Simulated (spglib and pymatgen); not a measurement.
```
Ti3O5
1.0
    4.86313    -1.91848     0.00000
    4.86313     1.91848     0.00000
   -0.18778     0.00000     9.31236
Ti O
6 10
Cartesian
  9.05865   0.00000   5.95171
  0.47982   0.00000   3.36064
  8.27658   0.00000   8.89758
  1.26188   0.00000   0.41477
  2.00919   0.00000   6.86172
  7.52928   0.00000   2.45064
  5.64917   0.00000   3.17058
  3.88930   0.00000   6.14178
  6.54096   0.00000   0.51348
  2.99751   0.00000   8.79887
  8.38514   0.00000   4.12193
  1.15333   0.00000   5.19043
  2.30636   0.00000   2.26840
  7.23211   0.00000   7.04396
  0.25908   0.00000   7.88263
  9.27939   0.00000   1.42973
```

Q: Give the reciprocal lattice vectors (with 2π) and the volume of the Brillouin zone.

A: rows in 1/Å:
```
 0.6460  -1.6375   0.0130
 0.6460   1.6375   0.0130
 0.0000   0.0000   0.6747
```

Zone volume 1.428 Å⁻³.

Q: How many irreducible k-points remain of a Γ-centred 12×12×5 mesh, with time reversal?

A: 199 of 720.

Coordinates from mp-1147 of the Materials Project (computed, not measured). By spglib and pymatgen, symprec 0.01 Å.
